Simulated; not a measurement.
Gas-phase reaction in SMILES: C=C/C=C\C → [CH2]/C=C\C=C + H atom (the C-H bond at the site shown breaks; other sites are not compared here)
Each molecule is optimised on its own at B3LYP-D3(BJ)/def2-TZVP, one conformer each, not searched for the lowest. Unstable Hartree-Fock reference: C=C/C=C\C. Markedly spin-contaminated UHF reference, which strains HF, MP2 and, less, CCSD(T): [CH2]/C=C\C=C.

Wanted: bond dissociation energy (electronic energy difference), in kcal/mol. UHF or UKS for open shells. Spin-orbit coupling is left out. Non-relativistic. 

```tsv
level	program	bond dissociation energy (kcal/mol)
PBE-D3(BJ)/def2-TZVPD	unnamed code + dftd3	84.6
BLYP-D4/def2-TZVPD	unnamed code + dftd4	84.2
B97M-V/def2-TZVPD	unnamed code	85.5
PBE0-D3(BJ)/def2-TZVP	unnamed code + dftd3	85.2
CAM-B3LYP-D3(BJ)/def2-TZVPD	unnamed code + dftd3	87.1
LC-wPBE-D4/def2-TZVPD	unnamed code + dftd4	85.9
```
